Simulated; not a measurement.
# Optical spectrum of GaCuSe2 (I-42d) with electron-hole interaction

Wanted: the optical gap of GaCuSe2 (I-42d), as against its quasiparticle gap.

Main program and level: unnamed code; G0W0 and the Bethe-Salpeter equation on PBE, plane waves, PAW.

In doubt: one-shot GW on d or f shells is unsure, so the values of those runs are not to be relied on.

### 1. The starting structure

Symmetry: I-42d, No. 122, tetragonal system. The conventional cell has a = 5.619 Å, b = 5.619 Å, c = 11.026 Å, α = 90.00°, β = 90.00°, γ = 90.00°. Ga has 4 Se at 2.42 Å nearest. Cu has 4 Se at 2.42 Å nearest. Se has 2 Ga at 2.42 Å and 2 Cu at 2.42 Å nearest. Farther neighbours and most contacts between anions are not listed.

Coordinates:

```cif
data_structure
_symmetry_space_group_name_H-M 'I-42d'
_symmetry_Int_Tables_number 122
_cell_length_a 5.6191
_cell_length_b 5.6191
_cell_length_c 11.0260
_cell_angle_alpha 90.000
_cell_angle_beta 90.000
_cell_angle_gamma 90.000
_cell_volume 348.14
loop_
_atom_site_label
_atom_site_type_symbol
_atom_site_symmetry_multiplicity
_atom_site_Wyckoff_symbol
_atom_site_fract_x
_atom_site_fract_y
_atom_site_fract_z
_atom_site_occupancy
Ga1 Ga 4 b 0.50000 0.50000 0.00000 1
Cu1 Cu 4 a 0.00000 0.00000 0.00000 1
Se1 Se 8 d 0.25062 0.25000 0.12500 1
```

The cell and positions come from the Crystallography Open Database and are kept as given unless a step says otherwise.

### 2. G0W0 for the gap opening

G0W0 replaces the xc potential by the self-energy, built once from these orbitals. Only a window of levels is corrected, while the sums run over the empty bands that the input names. This step takes PAW set soft_1 files.

This step: G0W0 on PBE, plane waves, PAW; PAW set soft_1.

Input file input.yaml:

```yaml
crystal:
  lattice:
    - [-2.80955, 2.80955, 5.513]
    - [2.80955, -2.80955, 5.513]
    - [2.80955, 2.80955, -5.513]
  atoms:
    - { symbol: Ga, position: [0.5, 0.5, 0.0] }
    - { symbol: Ga, position: [0.25, 0.75, 0.5] }
    - { symbol: Cu, position: [0.0, 0.0, 0.0] }
    - { symbol: Cu, position: [0.75, 0.25, 0.5] }
    - { symbol: Se, position: [0.375, 0.37562, 0.50062] }
    - { symbol: Se, position: [0.62438, 0.125, 0.99938] }
    - { symbol: Se, position: [0.875, 0.87438, 0.49938] }
    - { symbol: Se, position: [0.12562, 0.625, 0.00062] }
kpoints:
  mp_grid: { grid: [4, 4, 4] }
hamiltonian:
  xc: pbe
  pseudopotentials: { kind: paw, paw: { folder: soft_1 } }
scf:
  occupations: { method: fixed }
gw:
  n_empty_bands: 954
  ecut_chi: 180.0
  qp_bands: [v2, c2]
  qp_kpoints: band_edges
  screening: { model: contour_deformation }
```

Launch:

```bash
> dft run input.yaml --threads 24 --pin off --max-ram 110592MiB --backend cuda --events-out ev --progress --plain --runs-dir out --devices 1 --max-vram 157GiB
```

Numbers of over 12 decimals in the logs are rounded to 6 here.

The program printed:

```text
GPUs: using 1 of 1 available (devices: 1).
Engine: dft, aarch64-unknown-linux-gnu
Pseudopotentials: kind: paw
Pseudopotential: Ga, paw, valence charge 13, recommended cutoff 420 eV (normal), soft_1/Ga.paw
Pseudopotential: Cu, paw, valence charge 19, recommended cutoff 420 eV (normal), soft_1/Cu.paw
Pseudopotential: Se, paw, valence charge 16, recommended cutoff 420 eV (normal), soft_1/Se.paw
Functional definition: PBE
  parameter kappa = 0.804
  parameter beta = 0.066725
  exchange = pbe_x(kappa = kappa, mu = beta*pi^2/3)
  correlation = pbe_c(beta = beta)
[...]
Crystal: 8 atoms, lattice volume = 174.069 Å³
Basis set: ecut = 420 eV, 3451 PW (Γ)
Bands: 77, of which v1, the nominal top of the filled ones, is band 64 counted from 1 (63 counted from 0)
Symmetry: 8 space group operations
Space group: I-42d (ITA 122), of the structure as read, at distance tolerance 5.6e-5 Å
k-points: 13 of 64 (time reversal used)
Non-local potential: Ga, projectors of the file, l = 0: 2, l = 1: 2, l = 2: 3, l = 3: 1
Non-local potential: Cu, projectors of the file, l = 0: 3, l = 1: 2, l = 2: 3, l = 3: 1
Non-local potential: Se, projectors of the file, l = 0: 2, l = 1: 2, l = 2: 3, l = 3: 1
PAW form: soft (Blöchl's): semilocal exchange-correlation on the pseudo side does not see the compensation charge
PAW one-centre angular grid: Ga, 590 points (default); XC on 64 Gauss nodes
PAW one-centre angular grid: Cu, 590 points (default); XC on 64 Gauss nodes
PAW one-centre angular grid: Se, 590 points (default); XC on 64 Gauss nodes
Initial density: superposition of atomic densities (chi_scale 0.1, normalization cell, long waves kept (reshape's long-wave potential 0.00 eV rms))
[...]
eigenvalues of the whole cell's RPA ε∞ on this k-mesh (on a slab, of 1 + 4πα/V) = 45.6903, 45.6903, 136.0841; static W/v taken at q = 0 is 0.015306
  gw.qp_kpoints: band_edges: 8 of 13 stored k-points solved, in 1 pass; an edge of the gap read off the rows below is read off those points alone
    valence top: of the k-points left out ik 8 came nearest to being solved in a further pass, in band 63 (counted from 1, as in the quasiparticle table): it holds the edge there only if its correction is more favourable than any solved in that band by at least 0.473 eV; those differ by 0.056 eV
    conduction bottom: of the k-points left out ik 7 came nearest to being solved in a further pass, in band 66 (counted from 1, as in the quasiparticle table): it holds the edge there only if its correction is more favourable than any solved in that band by at least 1.242 eV; those differ by 0.181 eV
    ik  band        ε_KS         Σx   Σc(E_QP)       V_xc       Z   E_QP_lin       E_QP  E_QP is
     0    63      8.4122   -31.2546     4.4778   -26.4129  0.6661     8.0239     8.0484  root
     0    64      8.5406   -31.6903     4.5795   -26.7508  0.6652     8.1568     8.1806  root
     0    65      8.7722   -11.1930    -3.6282   -14.8921  0.7269     8.8436     8.8432  root
     0    66     10.4455    -9.6136    -3.3750   -12.9033  0.7258    10.3610    10.3602  root
     1    63      7.9141   -33.9367     5.7451   -27.8557  0.6415     7.5581     7.5782  root
     1    64      8.2571   -31.5614     4.7419   -26.4489  0.6615     7.8606     7.8866  root
     1    65     10.2364   -12.5252    -3.6290   -16.2324  0.7111    10.3152    10.3146  root
     1    66     10.7663   -11.7510    -3.6164   -15.4295  0.7125    10.8288    10.8284  root
[...]
12    63      7.6311   -35.1890     6.2231   -28.6278  0.6329     7.2724     7.2930  root
    12    64      7.6311   -35.1890     6.2231   -28.6278  0.6329     7.2724     7.2930  root
    12    65     10.4165   -13.6609    -3.2065   -16.9469  0.7091    10.4966    10.4960  root
    12    66     10.4165   -13.6609    -3.2065   -16.9469  0.7091    10.4966    10.4960  root
[key lines of the parts left out:]
SCF converged after 11 iterations
```

It took 59 s on 1 × NVIDIA GB200 with 24 threads of Arm Neoverse V2, shared host; peak memory 4.7 GiB; 2.3 min of CPU time.

Numbers from this step:

```
bands summed                                 : 1018
RPA ε∞ on this mesh (eigenvalues)            : 45.69, 45.69, 136.1
plane waves in the screening matrix          : 977
q-points in the mesh                         : 64
G0W0 gap on the mesh                         : 0.6625 eV
k of the valence top                         : 0, 0, 0
k of the conduction bottom                   : 0, 0, 0
starting gap on the mesh                     : 0.2316 eV
Z at the valence top                         : 0.6652
Z at the conduction bottom                   : 0.7269
least direct G0W0 gap on the computed points : 0.6625 eV
```

The gap on the mesh goes from 0.23 eV to 0.66 eV, a correction of +0.43 eV. Between the two edge states, bare exchange in place of the xc potential would open the gap by 8.64 eV, and correlation takes back 8.21 eV.

The least gap on the mesh changes by +0.431 eV; this is taken as a rigid shift (scissors) of the empty bands in the next step.

### 3. Excitons and spectrum

Optical absorption needs the electron-hole interaction, solved here in a basis of vertical transitions on the mesh. The screening is rebuilt for this mesh, statically, with 282 empty bands and 150 eV, which need not match the G0W0 run that gave the shift.

This step: Bethe-Salpeter equation with static RPA screening on PBE, plane waves, PAW; PAW set soft_1.

input.yaml, the sections that differ from step 2:

```yaml
kpoints:
  mp_grid: { grid: [6, 6, 6] }
gw:
  n_empty_bands: 282
  ecut_chi: 150
  qp_bands: [v1, c1]
  qp_kpoints: []
  bse:
    transition_bands: [v6, c6]
    qp_source: scissors
    spin: both
    broadening: 0.15
    e_max: 7
    de: 0.05
    n_excitons: 12
    scissors: 0.431
# crystal, hamiltonian, scf: as in step 2
```

The program printed:

```text
GPUs: using 1 of 1 available (devices: 1).
[...]
Crystal: 8 atoms, lattice volume = 174.069 Å³
Basis set: ecut = 420 eV, 3451 PW (Γ)
Bands: 77, of which v1, the nominal top of the filled ones, is band 64 counted from 1 (63 counted from 0)
[... 1 set-up line left out ...]
[...]
k-points: 30 of 216 (time reversal used)
[...]
SCF iter   1: F=—  HF=-42697.628239 eV  |F-HF|=—  |Δ(HF+E_count)|=         —  Δρ=5.70e-2  dr2=4.13e0  ethr=3.10e-3  ⟨swp⟩=4.3  Hψ=6537  notcnv=0  defer=304
[...]
SCF iter   6: F=—  HF=-42696.504151 eV  |F-HF|=—  |Δ(HF+E_count)|=   2.51e-3  Δρ=1.03e-3  dr2=2.16e-3  ethr=1.14e-5  ⟨swp⟩=2.0  Hψ=3240  notcnv=0  defer=330
[...]
SCF iter   9: F=—  HF=-42696.505760 eV  |F-HF|=—  |Δ(HF+E_count)|=   3.49e-5  Δρ=5.16e-5  dr2=3.34e-6  ethr=7.20e-8  ⟨swp⟩=2.0  Hψ=2960  notcnv=0  defer=212
[...]
SCF iter  11: F=-42696.505767 eV  HF=-42696.505767 eV  |F-HF|=9.39e-10  |Δ(HF+E_count)|=   2.47e-7  Δρ=2.08e-6  dr2=6.67e-9  ethr=7.81e-11  ⟨swp⟩=10.8  Hψ=10162  notcnv=0
SCF 1 converged in 11 iterations: F = -42696.505767 eV  dr2 = 6.67e-9
[...]
NSCF: frozen V_eff on 30 k-points, pencils in batches of 32, up to order 308
[...]
concurrent solve slots: 15 of 24 are kept, ahead of what memory takes: no pass of the eigensolver takes more rounds on 15
[...]
NSCF: frozen V_eff on 30 k-points
G₀W₀ screening: q 1/30
[... further progress lines ...]
BSE kernel: spin channel 1/2
BSE solve: spin channel 1/2
BSE kernel: spin channel 2/2
BSE solve: spin channel 2/2
[...]
SCF converged after 11 iterations
Free energy (F): -42696.505767 eV
[...]
Internal energy: -42696.505767 eV  (E = F + TS)
E sigma→0 (E₀):  -42696.505767 eV
Fermi energy:    8.537900 eV
[...]
--- Band table (eV; the first three rows and the last of 30) ---
[...]
--- G₀W₀: static screening alone, 216 q-points, 282 empty bands' worth ---
[...]
no quasiparticle row is asked (gw.qp_kpoints: []): no self-energy is formed
--- BSE, the full Hamiltonian: transition bands 59..70 (1-based), QP source scissors Δ = 0.4310 eV, η = 0.1500 eV ---
  direct gap over the transition bands E_g = 0.6648 eV
  independent-particle ε₂ (isotropic): the first peak in photon energy that reaches 0.5 of the largest value on the photon grid stands at 0.7000 eV
  singlet: D = 7776 transitions (at most N_k N_v N_c = 216·6·6), matrices of 120.93 MB by symmetry, their asymmetry as assembled 8.41e-14
    solver: dense (7776 poles)
    ε₂ (isotropic): the first peak in photon energy that reaches 0.5 of the largest value on the photon grid stands at 0.7000 eV
    lowest excitons Ω (binding E_g − Ω): Ω1 = 0.6253 eV (0.0395 eV) Ω2 = 0.7534 eV (-0.0886 eV) Ω3 = 0.7534 eV (-0.0886 eV)
  triplet (exchange-off; dark — its exciton energies are the physical product): D = 7776 transitions (at most N_k N_v N_c = 216·6·6), matrices of 120.93 MB by symmetry, their asymmetry as assembled 8.41e-14
    solver: dense (7776 poles)
[...]
```

Wall time 46 s (1 × NVIDIA GB200 with 24 threads); peak memory 6.5 GiB.

bse_excitons_triplet.tsv:

```text
# bse excitons: channel = triplet (dark — its exciton energies are the physical product), n_excitons = 12 (ranked ascending in energy_ev)
# transition_bands = [59, 70] (1-based inclusive; [v6, c6]), kernel dimension D = 7776 (at most N_k N_v N_c = 216 x 6 x 6), memory of the matrices that symmetry leaves = 120933504 bytes
# qp_source = scissors, shift_ev = 0.431000
# broadening_ev = 0.150000
# hamiltonian = full (excitation and de-excitation coupled)
# exchange_cutoff = none
# solver = dense
# direct_gap_ev = 0.664823
# matrix_asymmetry = 8.408752e-14
# rank	energy_ev	weight_ang2	binding_ev
1	0.623964	1.563123e2	0.040860
2	0.751800	7.199980e1	-0.086976
3	0.751800	7.199980e1	-0.086976
4	1.652973	2.304536e1	-0.988150
5	1.681135	5.833002e-1	-1.016311
6	1.681135	5.833002e-1	-1.016311
7	1.693901	0.000000e0	-1.029078
8	1.697280	0.000000e0	-1.032457
9	1.698107	8.021979e0	-1.033283
10	1.698107	8.021979e0	-1.033283
11	1.706332	0.000000e0	-1.041509
12	1.862868	2.175055e1	-1.198045
```

This step gave:

```
RPA ε∞ on this mesh (eigenvalues)                              : 20.38, 20.38, 46.61
lowest singlet exciton                                         : 0.6253 eV
binding of the lowest state below the direct gap               : 0.03955 eV
first strong exciton (over a fiftieth of the strongest listed) : 0.6253 eV
direct gap of the transition levels                            : 0.6648 eV
transitions in the window                                      : 7776
lowest triplet exciton                                         : 0.6240 eV
triplet binding                                                : 0.04086 eV
```

The binding is 0.81 times the screened Coulomb term of one mesh cell (0.05 eV), so it is not shown settled. The estimate is rough where screening is anisotropic.

The lowest singlet stands at 0.625 eV, 0.040 eV under the least direct gap on its mesh.

Singlet. Lines of the exciton spectrum (strongest = 100):

```
position (eV)  lines merged                   label  weight, relative
        0.625             1        binding 0.040 eV               100
        0.753             2  0.089 eV above the gap                91
        1.659             1  0.994 eV above the gap                14
        1.684             2  1.019 eV above the gap               0.3
        1.695             1  1.031 eV above the gap               0.0
        1.697             1  1.033 eV above the gap               0.0
        1.700             2  1.035 eV above the gap               9.2
        1.707             1  1.042 eV above the gap               0.0
        1.871             1  1.206 eV above the gap                12
```

Labels count from the least direct gap. A state built on deeper or higher bands can be bound though it lies near or above that gap.

The ε₂ has structure finer than the step of the table below, so its rows give means over 0.25 eV, whole bins alone (the curve runs from 0 to 7 eV). Peaks (eV: height): BSE xx=yy 0.750: 13.7, 2.300: 8.83, 4.100: 7.13; BSE zz 0.650: 28.8, 2.300: 8.05; no interaction, no local fields xx=yy 0.800: 12.9, 2.750: 8.02, 4.300: 7.25; no interaction, no local fields zz 0.650: 28.3, 2.450: 6.98.

Lorentzian half-width 0.15 eV; transition window only. Limits: finite bands, cutoff and mesh; mesh may overstate the screening; d shell near the gap, gap tends to lie low; no spin-orbit coupling; exciton not shown settled in the k mesh. The ε₂ by photon energy; means over each step:

```
photon energy (eV)  BSE xx=yy  BSE zz  no interaction, no local fields xx=yy  no interaction, no local fields zz
              0.25      0.941    3.72                                  0.748                                2.90
              0.50       3.99    17.9                                   2.97                                14.1
              0.75       11.2    18.3                                   10.2                                20.5
              1.00       4.53    4.73                                   5.27                                5.46
              1.25       1.89    2.44                                   1.78                                2.31
              1.50       2.37    3.64                                   1.61                                2.45
              1.75       5.57    5.45                                   3.19                                4.50
              2.00       7.34    6.07                                   6.06                                5.06
              2.25       8.10    7.53                                   6.24                                5.83
              2.50       7.74    7.24                                   6.65                                6.85
              2.75       7.68    6.16                                   7.57                                6.62
              3.00       6.09    6.20                                   6.48                                5.68
              3.25       5.66    6.65                                   5.72                                5.93
              3.50       5.38    6.41                                   5.69                                6.24
              3.75       5.92    5.80                                   5.14                                6.31
              4.00       6.94    5.30                                   5.80                                5.81
              4.25       6.21    5.15                                   7.05                                6.16
              4.50       4.70    3.85                                   6.20                                5.65
              4.75       4.22    2.83                                   5.84                                4.37
              5.00       3.15    2.01                                   5.18                                3.42
              5.25       2.33    1.61                                   4.18                                2.33
              5.50       1.66    1.62                                   2.84                                2.02
              5.75       1.38    1.44                                   2.19                                1.90
              6.00       1.04    1.08                                   1.73                                1.56
              6.25      0.705   0.686                                   1.20                                1.12
              6.50      0.417   0.358                                  0.694                               0.590
              6.75      0.236   0.199                                  0.371                               0.302
```

### 4. Results

```yaml
direct_gap_of_the_transition_levels: 0.665 eV
lowest_singlet_exciton: 0.625 eV (not shown settled in the k mesh)
binding_of_the_lowest_state_below_the_direct_gap: 0.040 eV (not shown settled in the k mesh)
first_strong_exciton_over_a_fiftieth_of_the_strongest_listed: 0.625 eV (not shown settled in the k mesh)
lowest_triplet_exciton: 0.624 eV (not shown settled in the k mesh)
bse_settings: 6×6×6 mesh, bands v6 to c6, scissors 0.431 eV, screening to 150 eV, broadening 0.15 eV
known_limits: not at the basis limit; mesh may overstate the screening; d shell near the gap, gap tends to lie low; no spin-orbit coupling; coarse k mesh
```

The lowest singlet lies at 0.625 eV, 0.040 eV below the direct gap of 0.665 eV and is bright. The lowest triplet lies 1 meV below the lowest singlet; electron-hole exchange lifts the singlet. Averaged over the axes and within the window, the tallest peak of ε₂ lies at 0.7 eV without the electron-hole interaction and at 0.7 eV with it (not always the same feature), and its height goes from 15 to 16; the share of the area under ε₂ that lies below the direct gap goes from 9 % (broadening alone) to 11 %. One cell of this mesh carries a screened Coulomb term of about 0.05 eV (Madelung constant of a cube times e² over ε∞ and the supercell's size, a rough estimate for this lattice), and the binding is 0.81 times that, so much of it may be the mesh's own, and it is not shown settled. A rigid shift treats all transitions alike. In the G0W0 table the openings from the upper filled bands to the empty bands at the same k run from +0.27 to +0.46 eV (median +0.42), where the shift is +0.43 eV, so peaks stand off by such differences. Screening is static and electronic alone, with no phonons, and the spectrum holds only transitions inside the band window. The 4×4×4 mesh is coarse for this cell (its supercell is 27 Å along the shortest edge). The RPA ε∞ on it, from the PBE start, is 45.69 and 136.08; such meshes misread the long-range screening, most where the gap is narrow. The RPA ε∞ on this mesh reaches over 25; with a narrow direct gap a coarse mesh can overstate it, and the correction is then too small. A d shell, filled or nearly so, lies near the gap. One-shot GW converges very slowly in bands there, not always from below, and on a semilocal start the gap tends to come out low; starts rich in exact exchange can overshoot instead. The many-body steps are scalar-relativistic: spin-orbit coupling is not in them.

[Paths, hosts, dates, memory and timing lines, banners, echoed tables and standing remarks are left out of the program output.]

[Logs are printed without paths, hosts, clocks, repeated set-up lines and the standing remarks that a program may print on its own settings, such as how far it seeks lower states.]

[Runs of the session that timed out or met a known fault of the program may be left out.]

[Cells called generated may have been cut or substituted from an entry of the Crystallography Open Database or the Materials Project.]

[Hosts, paths, dates, database ids (printed as entryN), source tags and the programs' standing remarks are cut or masked in the printed files.]
